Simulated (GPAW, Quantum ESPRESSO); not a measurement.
A Quantum ESPRESSO input for a self-consistent single point of BiSb (P1, 2 atoms in the cell) (DFT, PBEsol, plane waves, PSlibrary PAW (PBE) pseudopotentials):

```fortran
&control
 calculation = 'scf',
 prefix = 'scf',
 outdir = './work',
 pseudo_dir = './',
 tprnfor = .true.,
 tstress = .true.,
/
&system
 ibrav = 0,
 nat = 2,
 ntyp = 2,
 ecutwfc = 50,
 ecutrho = 500,
 occupations = 'smearing',
 smearing = 'gaussian',
 degauss = 0.019992,
 input_dft = 'pbesol',
/
&electrons
 conv_thr = 1.0e-11,
 mixing_beta = 0.5,
/
ATOMIC_SPECIES
Sb   121.7600  Sb.pbe-n-kjpaw_psl.1.0.0.UPF
Bi   208.9804  Bi.pbe-dn-kjpaw_psl.1.0.0.UPF
CELL_PARAMETERS angstrom
   2.226295000     1.285352000     3.975150000
  -2.226295000     1.285352000     3.975150000
   0.000000000    -2.570704000     3.975150000
ATOMIC_POSITIONS crystal
Sb    0.750336000    0.799882000    0.775069000
Bi    0.249651000    0.200105000    0.224918000
K_POINTS automatic
6 6 6  0 0 0
```

**Question.** Write the same calculation as an input for GPAW.

**Answer.** One input that does it (others would too):

```python
from ase import Atoms
from ase.units import GPa
from gpaw import GPAW

atoms = Atoms(['Sb', 'Bi'],
              cell=[[2.226295, 1.285352, 3.975150],
                    [-2.226295, 1.285352, 3.975150],
                    [0.000000, -2.570704, 3.975150]],
              scaled_positions=[[0.750336, 0.799882, 0.775069],
                                [0.249651, 0.200105, 0.224918]],
              pbc=True)

calc = GPAW(mode={'name': 'pw', 'ecut': 550},
            xc='PBEsol',
            kpts={'size': (6, 6, 6), 'gamma': True},
            occupations={'name': 'methfessel-paxton', 'width': 0.272, 'order': 0},
            nbands=-8,
            convergence={'density': 1e-05, 'energy': 1e-05},
            symmetry={'symmorphic': False, 'tolerance': 0.0005},
            maxiter=150,
            txt='-')

atoms.calc = calc

energy = atoms.get_potential_energy()
print('Energy (eV):', round(energy, 6))
forces = atoms.get_forces()
print('Forces (eV/Ang):')
print(forces.round(5))
stress = atoms.get_stress()
print('Stress (GPa, Voigt):', (stress / GPa).round(4))
```

Basis, cutoffs, solver keys and any potentials are the target program's own. This input uses DFT PBEsol, plane waves, GPAW PAW datasets PBEsol (made by gpaw-setup).

The starting cell comes from a database of computed structures (which also holds hypothetical and non-ambient phases and stackings), without a prior relaxation at this level. Its atoms were displaced at random from the sites of space group no. 160.
